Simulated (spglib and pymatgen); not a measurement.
## NaErS₂ in R-3m

Space group R-3m, hexagonal axes (No. 166); a = b = 3.9301 Å, c = 19.7647 Å, α = β = 90.00°, γ = 120.00°

```json
[
 {"atom": "Na", "site": "3b", "symmetry": "-3m", "x": "0.0000", "y": "0.0000", "z": "0.5000"},
 {"atom": "Er", "site": "3a", "symmetry": "-3m", "x": "0.0000", "y": "0.0000", "z": "0.0000"},
 {"atom": "S", "site": "6c", "symmetry": "3m", "x": "0.0000", "y": "0.0000", "z": "0.2578"}
]
```

Question: Expand the sites to the full conventional cell.

Answer: 12 atoms, in fractional coordinates:

```
atom       x       y       z
----  ------  ------  ------
Na    0.0000  0.0000  0.5000
Na    0.3333  0.6667  0.1667
Na    0.6667  0.3333  0.8333
Er    0.0000  0.0000  0.0000
Er    0.3333  0.6667  0.6667
Er    0.6667  0.3333  0.3333
S     0.0000  0.0000  0.2578
S     0.0000  0.0000  0.7422
S     0.3333  0.6667  0.4089
S     0.3333  0.6667  0.9245
S     0.6667  0.3333  0.0755
S     0.6667  0.3333  0.5911
```

Structure: Materials Project mp-3613, relaxed with DFT. Analysis: spglib and pymatgen, 0.01 Å.
